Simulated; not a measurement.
# How well the gap of K2ZrI5Br (vacancy-ordered double perovskite-derived) (I4mm) can be computed, part 2 of 2

Aim: a best estimate of the quasiparticle gap of K2ZrI5Br (vacancy-ordered double perovskite-derived) (I4mm), with each correction and its cost laid out.

Density functionals, hybrids, G0W0, plane waves, PAW. Known limits of the many-body steps: not at the basis limit; no spin-orbit coupling.

So far. Step 3 (PBE bands): The gap is indirect, with the least direct gap 0.002 eV higher. The relaxed cell has a = 8.104, c = 10.854 Å (conventional setting).

### Step 4. PBE+SOC

The many-body steps leave out spin-orbit coupling, so its effect is taken from a two-component run, with twice the bands.

This step: DFT, PBE with spin-orbit coupling, plane waves, PAW; PAW set soft_1.

Contents of input.yaml:

```yaml
crystal:
  lattice:
    - [-4.0521759573, 4.0521759573, 5.4268768682]
    - [4.0521759573, -4.0521759573, 5.4268768682]
    - [4.0521759573, 4.0521759573, -5.4268768682]
  atoms:
    - { symbol: K, position: [0.2485525218, 0.7485525218, 0.5] }
    - { symbol: K, position: [0.7485525218, 0.2485525218, 0.5] }
    - { symbol: Zr, position: [-0.0065734402, -0.0065734402, 0.0] }
    - { symbol: Br, position: [0.7543099568, 0.7543099568, 0.0] }
    - { symbol: I, position: [0.2500072468, 0.7500701005, 0.0] }
    - { symbol: I, position: [0.7500701005, 0.2500072468, 0.0] }
    - { symbol: I, position: [0.2550037453, 0.2550037453, 0.0] }
    - { symbol: I, position: [0.2500072468, 0.2500072468, 0.4999371463] }
    - { symbol: I, position: [0.7500701005, 0.7500701005, 0.5000628537] }
kpoints:
  mp_grid: { grid: [4, 4, 4] }
  band_path:
    path:
      - [0.0, 0.0, 0.0]
      - [0.0, 0.0, 0.5]
      - [0.25, 0.25, 0.25]
      - [0.0, 0.5, 0.0]
      - [0.5, 0.5, -0.5]
      - [0.375, 0.625, -0.375]
      - [-0.375, 0.375, 0.375]
      - [-0.25, 0.25, 0.5]
      - [0.25, 0.25, -0.25]
    npoints: 1
hamiltonian:
  xc: pbe
  pseudopotentials: { kind: paw_fr, paw: { folder: soft_1 } }
scf:
  occupations: { method: fixed }
  n_extra_bands: 14
magnetization:
  noncollinear: true
  spin_orbit: true
output:
  eigenvalues: true
  forces: true
  stress: true
```

Run with:

```console
$ dft run input.yaml --threads 2 --pin off --max-ram 92160MiB --backend cuda --events-out ev --progress --plain --runs-dir out --devices 1 --max-vram 13GiB
```

Numbers of over 12 decimals in the logs are rounded to 6 here.

What it wrote:

```text
[...]
GPUs: using 1 of 1 available (devices: 1).
[...]
non-collinear run that drives no moment, with spin-orbit: no starting moment large enough to seed its density (crystal.atoms[].spin), no starting occupations that ask for one, no magnetisation constraint and no magnetic field, so the semilocal B_xc is pinned to zero
[...]
k-point 0: bands = [... 118 lower, 4.7248, 4.7248, 4.8194, 4.8194, 6.1120, 6.1120, 6.2191, 6.2191, ... 10 higher]
  k-point 1: bands = [... 118 lower, 4.1977, 4.2727, 4.6762, 4.6843, 6.2418, 6.2460, 6.4425, 6.4434, ... 10 higher]
  k-point 2: bands = [... 118 lower, 4.0917, 4.0917, 4.6286, 4.6286, 6.2490, 6.2490, 6.7178, 6.7178, ... 10 higher]
  k-point 12: bands = [... 118 lower, 4.2916, 4.2916, 4.4566, 4.4566, 6.1175, 6.1175, 6.8281, 6.8281, ... 10 higher]
[key lines of the parts left out:]
SCF converged after 10 iterations
Magnetization: |M| = 0.0000 μB,  M = (+0.0000, +0.0000, +0.0000) μB
Free energy (F): -47635.277656 eV
Fermi energy:    4.819364 eV
P = ⅓ Tr σ = 1.1668 GPa (11.668 kbar)
```

Run time: 11 s. Hardware: 1 × NVIDIA H100 80GB HBM3 (shared by 6 runs) with 2 threads of AMD EPYC 7R13 (Zen 3), shared host; peak memory 1.4 GiB.

This step gave:

| Quantity | Value |
| --- | --- |
| pressure | 1.167 GPa |
| gap | 1.293 eV |
| valence top at | Γ |
| conduction bottom at | Γ |
| least direct gap | 1.293 eV |

The gap stands −0.22 eV against PBE, and the conduction bottom moves to Γ.

### Step 5. HSE06

HSE06 mixes in a quarter of exact exchange at short range. Exchange couples all pairs of k points, which makes a full band path dear, so levels are read on the mesh and at chosen points.

This step: DFT, HSE06, plane waves, PAW; PAW set soft_1.

Edit input.yaml of step 4 so:

```diff
@@ -30,13 +30,8 @@
 hamiltonian:
-  xc: pbe
-  pseudopotentials: { kind: paw_fr, paw: { folder: soft_1 } }
+  xc: hse06
+  pseudopotentials: { kind: paw, paw: { folder: soft_1 } }
 scf:
   occupations: { method: fixed }
-  n_extra_bands: 14
-magnetization:
-  noncollinear: true
-  spin_orbit: true
+  n_extra_bands: 7
 output:
   eigenvalues: true
-  forces: true
-  stress: true
```

What it wrote:

```text
[...]
GPUs: using 1 of 1 available (devices: 1).
[...]
davidson cushion auto → on  (no smearing: the cushion is to keep the highest requested band from converging to the state above it; pin scf.eigensolver.cushion to override)
[...]
GPU FFT provider: cuFFT
GPU libraries: cuBLAS 13.8.2, cuFFT 12.4.0, cuSOLVER 12.3.4
Crystal: 9 atoms, lattice volume = 356.440 Å³
Basis set: ecut = 420 eV, 6983 PW (Γ)
[...]
E sigma→0 (E₀):  -47648.847939 eV
Fermi energy:    3.964543 eV
[...]
--- Band table (eV; the first three rows and the last of 13) ---
  k-point 0: bands = [... 57 lower, 3.4703, 3.8133, 3.9645, 3.9645, 6.3693, 6.5057, 6.5057, 8.1768, ... 3 higher]
  k-point 1: bands = [... 57 lower, 3.2940, 3.3158, 3.3847, 3.9427, 6.5084, 6.7226, 6.8634, 8.4381, ... 3 higher]
  k-point 2: bands = [... 57 lower, 2.6165, 3.0197, 3.2486, 3.9275, 6.5139, 7.0424, 7.1884, 7.9213, ... 3 higher]
  k-point 12: bands = [... 57 lower, 2.5242, 3.2845, 3.2845, 3.7735, 6.3803, 7.1889, 7.1889, 8.0182, ... 3 higher]
[key lines of the parts left out:]
Free energy (F): -47648.847939 eV
```

Run time: 96 s. Hardware: 1 × NVIDIA H100 80GB HBM3 (shared by 6 runs) with 2 threads; peak memory 2 GiB; 2.8 min of CPU time.

This step gave:

```yaml
gap: 2.405 eV
valence_top_at: Γ
conduction_bottom_at: Γ
least_direct_gap: 2.405 eV
```

The gap stands +0.89 eV against PBE, and the conduction bottom moves to Γ.

### Step 6. G0W0, 4×4×4 mesh, 453 empty bands, screening to 68 eV, PAW set soft_1 files

Now the one-shot GW correction: screening in the RPA, then the self-energy of the levels asked for. This step takes PAW set soft_1 files.

This step: G0W0 on PBE, plane waves, PAW; PAW set soft_1.

Edit input.yaml of step 5 so:

```diff
@@ -17,16 +17,4 @@
   mp_grid: { grid: [4, 4, 4] }
-  band_path:
-    path:
-      - [0.0, 0.0, 0.0]
-      - [0.0, 0.0, 0.5]
-      - [0.25, 0.25, 0.25]
-      - [0.0, 0.5, 0.0]
-      - [0.5, 0.5, -0.5]
-      - [0.375, 0.625, -0.375]
-      - [-0.375, 0.375, 0.375]
-      - [-0.25, 0.25, 0.5]
-      - [0.25, 0.25, -0.25]
-    npoints: 1
 hamiltonian:
-  xc: hse06
+  xc: pbe
   pseudopotentials: { kind: paw, paw: { folder: soft_1 } }
@@ -34,4 +22,7 @@
   occupations: { method: fixed }
-  n_extra_bands: 7
-output:
-  eigenvalues: true
+gw:
+  n_empty_bands: 453
+  ecut_chi: 68
+  qp_bands: [v3, c3]
+  qp_kpoints: band_edges
+  screening: { model: contour_deformation }
```

What it wrote:

```text
GPUs: using 1 of 1 available (devices: 1).
[...]
GPU FFT provider: cuFFT
GPU libraries: cuBLAS 13.8.2, cuFFT 12.4.0, cuSOLVER 12.3.4
Crystal: 9 atoms, lattice volume = 356.440 Å³
Basis set: ecut = 420 eV, 6983 PW (Γ)
Bands: 74, of which v1, the nominal top of the filled ones, is band 61 counted from 1 (60 counted from 0)
Symmetry: 8 space group operations
[...]
k-points: 13 of 64 (time reversal used)
[...]
1    60      4.0482   -17.4178     2.0882   -14.6085  0.7465     3.3071     3.3271  root
[...]
12    61      4.4035   -17.5473     1.9894   -14.8451  0.7537     3.6741     3.6907  root
    12    62      6.0999    -9.4393    -4.6729   -14.9137  0.7354     6.9238     6.9014  root
    12    63      6.8624   -10.8509    -4.8884   -16.6033  0.7133     7.7635     7.7264  root
    12    64      6.8624   -10.8509    -4.8884   -16.6033  0.7133     7.7635     7.7264  root
[key lines of the parts left out:]
SCF converged after 11 iterations
Free energy (F): -47618.815280 eV
Fermi energy:    4.585126 eV
```

Run time: 56 s. Hardware: 1 × NVIDIA H100 80GB HBM3 (shared by 6 runs) with 2 threads; peak memory 2.6 GiB.

Numbers from this step:

| Quantity | Value |
| --- | --- |
| bands summed | 514 |
| RPA ε∞ on this mesh (eigenvalues) | 4.307, 4.471, 4.471 |
| plane waves in the screening matrix | 459 |
| G0W0 gap on the mesh | 2.985 eV |
| k of the valence top | 0, 0, 0 |
| k of the conduction bottom | 0, 0, 0 |
| starting gap on the mesh | 1.513 eV |
| least direct G0W0 gap on the computed points | 2.985 eV |

The gap on the mesh goes from 1.51 eV to 2.99 eV, a correction of +1.47 eV. Between the two edge states, bare exchange in place of the xc potential would open the gap by 8.01 eV, and correlation takes back 6.53 eV.

### Step 7. G0W0, 4×4×4 mesh, 1794 empty bands, screening to 170 eV, PAW set soft_1 files

Bands and screening cutoff are moved together, since each hides the error of the other.

Edit input.yaml of step 6 so:

```diff
@@ -23,4 +23,4 @@
 gw:
-  n_empty_bands: 453
-  ecut_chi: 68
+  n_empty_bands: 1794
+  ecut_chi: 170.0
   qp_bands: [v3, c3]
```

What it wrote:

```text
GPUs: using 1 of 1 available (devices: 1).
[...]
GPU FFT provider: cuFFT
GPU libraries: cuBLAS 13.8.2, cuFFT 12.4.0, cuSOLVER 12.3.4
Crystal: 9 atoms, lattice volume = 356.440 Å³
Basis set: ecut = 420 eV, 6983 PW (Γ)
Bands: 74, of which v1, the nominal top of the filled ones, is band 61 counted from 1 (60 counted from 0)
Symmetry: 8 space group operations
[...]
k-points: 13 of 64 (time reversal used)
[...]
GPU buffer pool allocated for 157464 grid points (all kernels)
[...]
SCF iter   1: F=—  HF=-47625.734780 eV  |F-HF|=—  |Δ(HF+E_count)|=         —  Δρ=6.38e-2  dr2=5.71e1  ethr=3.10e-3  ⟨swp⟩=5.0  Hψ=3008  notcnv=0  defer=133
[...]
SCF iter  11: F=-47618.815280 eV  HF=-47618.815280 eV  |F-HF|=1.42e-8  |Δ(HF+E_count)|=   1.47e-8  Δρ=2.86e-6  dr2=5.68e-8  ethr=8.20e-11  ⟨swp⟩=17.9  Hψ=6482  notcnv=0
SCF 1 converged in 11 iterations: F = -47618.815280 eV  dr2 = 5.68e-8
[...]
G₀W₀ screening: q 1/13
[... further progress lines ...]
[...]
SCF converged after 11 iterations
Free energy (F): -47618.815280 eV
[...]
Internal energy: -47618.815280 eV  (E = F + TS)
E sigma→0 (E₀):  -47618.815280 eV
Fermi energy:    4.585126 eV
[...]
--- Band table (eV; the first three rows and the last of 13) ---
  k-point 0: bands = [... 57 lower, 4.1349, 4.4436, 4.5851, 4.5851, 6.0994, 6.2324, 6.2324, 7.8823, ... 9 higher]
  k-point 1: bands = [... 57 lower, 3.9605, 3.9772, 4.0482, 4.5648, 6.2311, 6.4333, 6.5712, 8.1973, ... 9 higher]
  k-point 2: bands = [... 57 lower, 3.3288, 3.7384, 3.9303, 4.5503, 6.2329, 6.7186, 6.8626, 7.7174, ... 9 higher]
  k-point 12: bands = [... 57 lower, 3.2492, 3.9481, 3.9481, 4.4035, 6.0999, 6.8624, 6.8624, 7.8082, ... 9 higher]
[...]
0    59      4.4436   -17.6451     1.5951   -14.9531  0.7512     3.3019     3.3467  root
     0    60      4.5851   -17.6961     1.5566   -15.0676  0.7512     3.4707     3.5132  root
     0    61      4.5851   -17.6961     1.5566   -15.0676  0.7512     3.4707     3.5132  root
     0    62      6.0994    -9.4725    -4.8599   -14.8490  0.7321     6.6242     6.6160  root
     0    63      6.2324    -9.7401    -4.8601   -15.1374  0.7316     6.7786     6.7695  root
     0    64      6.2324    -9.7401    -4.8601   -15.1374  0.7316     6.7786     6.7695  root
     1    59      3.9772   -17.1837     1.7514   -14.3337  0.7429     2.8243     2.8787  root
     1    60      4.0482   -17.4178     1.7296   -14.6085  0.7435     2.9156     2.9684  root
     1    61      4.5648   -17.6604     1.5761   -15.0125  0.7503     3.4497     3.4930  root
     1    62      6.2311    -9.7148    -4.8911   -15.1468  0.7312     6.7812     6.7720  root
     1    63      6.4333   -10.1689    -4.9898   -15.6632  0.7209     6.9469     6.9378  root
     1    64      6.5712   -10.4338    -4.9789   -15.9376  0.7203     7.1060     7.0961  root
     2    59      3.7384   -18.2380     1.8849   -15.2412  0.7435     2.5744     2.6264  root
     2    60      3.9303   -17.6057     1.7031   -14.8108  0.7464     2.7877     2.8384  root
     2    61      4.5503   -17.6329     1.5870   -14.9742  0.7499     3.4349     3.4786  root
     2    62      6.2329    -9.7102    -4.9226   -15.1776  0.7307     6.7870     6.7776  root
     2    63      6.7186   -10.5817    -5.2341   -16.3348  0.7083     7.2490     7.2376  root
     2    64      6.8626   -10.8536    -5.2089   -16.5994  0.7077     7.4120     7.3996  root
     3    59      4.2116   -17.3717     1.6460   -14.6335  0.7475     3.0713     3.1194  root
     3    60      4.3608   -17.5150     1.5878   -14.8621  0.7486     3.2500     3.2958  root
     3    61      4.3992   -17.5247     1.6012   -14.8516  0.7484     3.2812     3.3273  root
     3    62      6.2385    -9.7079    -4.9136   -15.1340  0.7284     6.7596     6.7511  root
     3    63      6.3718    -9.9717    -4.9157   -15.4180  0.7272     6.9116     6.9023  root
     3    64      6.4043   -10.0551    -4.9311   -15.5190  0.7261     6.9466     6.9371  root
[...]
11    63      6.5650   -10.3863    -5.0063   -15.9217  0.7202     7.1041     7.0939  root
    11    64      6.8623   -10.8508    -5.2113   -16.5998  0.7076     7.4124     7.4000  root
    12    59      3.9481   -17.3336     1.6008   -14.6405  0.7500     2.8072     2.8558  root
    12    60      3.9481   -17.3336     1.6008   -14.6405  0.7500     2.8072     2.8558  root
    12    61      4.4035   -17.5473     1.6070   -14.8451  0.7506     3.2629     3.3083  root
    12    62      6.0999    -9.4393    -4.9461   -14.9137  0.7308     6.6370     6.6282  root
    12    63      6.8624   -10.8509    -5.2141   -16.6033  0.7076     7.4131     7.4007  root
    12    64      6.8624   -10.8509    -5.2141   -16.6033  0.7076     7.4131     7.4007  root
```

The job ended after 6.4 min (1 × NVIDIA H100 80GB HBM3 (shared by 6 runs) with 2 threads; peak memory 11 GiB).

Numbers from this step:

- bands summed: 1855
- RPA ε∞ on this mesh (eigenvalues): 4.301, 4.466, 4.466
- plane waves in the screening matrix: 1827
- q-points in the mesh: 64
- G0W0 gap on the mesh: 3.103 eV
- k of the valence top: 0, 0, 0
- k of the conduction bottom: 0, 0, 0
- starting gap on the mesh: 1.513 eV
- Z at the valence top: 0.7512
- Z at the conduction bottom: 0.7321
- least direct G0W0 gap on the computed points: 3.103 eV

Against the run with 4×4×4 mesh, 453 empty bands, screening to 68 eV, PAW set soft_1 files, the gap moves by +0.12 eV.

Limits: finite bands, cutoff and mesh; no spin-orbit coupling. v1 is the top filled band, c1 the lowest empty one. The levels before and after the correction (eV, zero at the valence-band top of each column):

|  | conduction bottom | valence top |
| --- | --- | --- |
| Kohn-Sham | 1.51 | 0.00 |
| G0W0 | 3.10 | 0.00 |

|  | level | occupation | energy (eV) |
| --- | --- | --- | --- |
| Kohn-Sham | Γ v3 | 2 | -0.142 |
| Kohn-Sham | Γ v2-v1 | 2 | 0.000 |
| Kohn-Sham | Γ c1 | 0 | 1.514 |
| Kohn-Sham | Γ c2-c3 | 0 | 1.647 |
| G0W0 | Γ v3 | 2 | -0.167 |
| G0W0 | Γ v2-v1 | 2 | 0.000 |
| G0W0 | Γ c1 | 0 | 3.103 |
| G0W0 | Γ c2-c3 | 0 | 3.256 |

The parts of the quasiparticle energy at the two band edges (eV; QP = start + Σx + Σc − Vxc):

| run | edge | start | Σx | Σc | Vxc | Z | QP |
| --- | --- | --- | --- | --- | --- | --- | --- |
| 514 bands | valence top | 4.59 | -17.70 | 1.95 | -15.07 | 0.75 | 3.91 |
| 514 bands | conduction bottom | 6.10 | -9.47 | -4.58 | -14.85 | 0.74 | 6.89 |
| 1855 bands | valence top | 4.59 | -17.70 | 1.56 | -15.07 | 0.75 | 3.51 |
| 1855 bands | conduction bottom | 6.10 | -9.47 | -4.86 | -14.85 | 0.73 | 6.62 |

### Step 8. The ladder

Times are wall times on 1 × NVIDIA H100 80GB HBM3 (shared by 6 runs) with 2 threads of AMD EPYC 7R13 (Zen 3), shared host, good to a factor of about two. G0W0 rows are gaps on the mesh, lowered by the amount that the mesh misses the start's edges, a rough step that assumes the same correction there.

| level | gap (eV) | least direct gap (eV) | time |
| --- | --- | --- | --- |
| PBE | 1.51 | 1.51 | 9.8 s |
| PBE+SOC | 1.29 | 1.29 | 11 s |
| HSE06 | 2.40 | 2.40 | 96 s |
| G0W0@PBE (453 empty bands) | 2.99 | - | 56 s |
| G0W0@PBE (1794 empty bands) | 3.10 | - | 6.4 min |

### Step 9. Adding up the best estimate

| term | eV | running total (eV) |
| --- | --- | --- |
| G0W0 on the mesh, top rung | 3.103 | 3.103 |
| to the limit, by a line in one over the bands through the two top rungs | +0.045 | 3.148 |
| spin-orbit change, from PBE | −0.220 | 2.928 |

### Step 10. What came out

| Item | Value |
| --- | --- |
| PBE gap | 1.51 eV, indirect (only 2 meV under the direct gap) |
| HSE06 | 2.40 eV |
| G0W0, top rung on the mesh | 3.10 eV |
| best estimate, G0W0@PBE with spin-orbit change | 2.93 eV |
| GW settings of the top rung | 4×4×4 mesh, 1794 empty bands, screening to 170 eV, PAW set soft_1 files |
| known limits | one-shot GW, static lattice; one k mesh, untested |

The best estimate for G0W0@PBE is 2.93 eV, direct on the mesh, against 1.29 eV at the start (both with spin-orbit coupling). The limit rests on the two highest rungs, unchecked by another pair. Among the functionals HSE06 comes nearest: −0.74 eV from the estimate without its spin-orbit term (3.15 eV). The coupling also moves a band edge to another k point, so its change of the gap does not carry over to G0W0 exactly. All runs took 9.7 min, 75 % of it in G0W0.

[Paths, hosts, dates, memory and timing lines, banners, echoed tables and standing remarks are left out of the program output.]

[Logs are printed without paths, hosts, clocks, repeated set-up lines and the standing remarks that a program may print on its own settings, such as how far it seeks lower states.]

[Runs of the session that timed out or met a known fault of the program may be left out.]

[Cells called generated may have been cut or substituted from an entry of the Crystallography Open Database or the Materials Project.]

[Hosts, paths, dates, database ids (printed as entryN), source tags and the programs' standing remarks are cut or masked in the printed files.]
